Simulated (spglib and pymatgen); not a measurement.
A powder of Dy₅Ge₃C is hexagonal.

Simulated powder pattern, Fe Kα, λ = 1.93735 Å (kinematic, ideal powder, no thermal factors, no anomalous dispersion; the 18 strongest lines at most, above 1 %, up to 2θ = 90°):

```tsv
2θ (°)	I/Imax (%)
26.48	9.9
30.67	6.9
31.75	6.7
34.83	11
38.19	37
40.95	44
44.27	66
44.72	100
46.74	19
57.61	11
59.58	6.6
66.34	20
69.37	29
73.53	11
74.58	19
74.84	16
87.77	12
89.35	12
```

**Question.** Index the lines and give the lattice centring and cell parameters.

**Answer.** Centring P, a = b = 8.4602 Å, c = 6.4739 Å, α = β = 90.00°, γ = 120.00°. Lines: 26.48° (1 1 -2 0), 30.67° (2 0 -2 0), 31.75° (1 1 -2 1), 34.83° (0002), 38.19° (1 0 -1 2), 40.95° (2 1 -3 0), 44.27° (1 1 -2 2), 44.72° (2 1 -3 1), 46.74° (3 0 -3 0), 57.61° (2 2 -4 1), 59.58° (3 0 -3 2), 66.34° (2 2 -4 2), 69.37° (2 1 -3 3), 73.53° (0004), 74.58° (4 1 -5 0), 74.84° (4 0 -4 2), 87.77° (2 1 -3 4), 89.35° (3 3 -6 1). The structure behind the pattern has space group P6₃/mcm (No. 193); the lines alone need not fix it.

The structure is the DFT-relaxed one (GGA, GGA+U or r2SCAN) of Materials Project entry mp-1106133. Worked out with spglib and pymatgen to 0.01 Å.
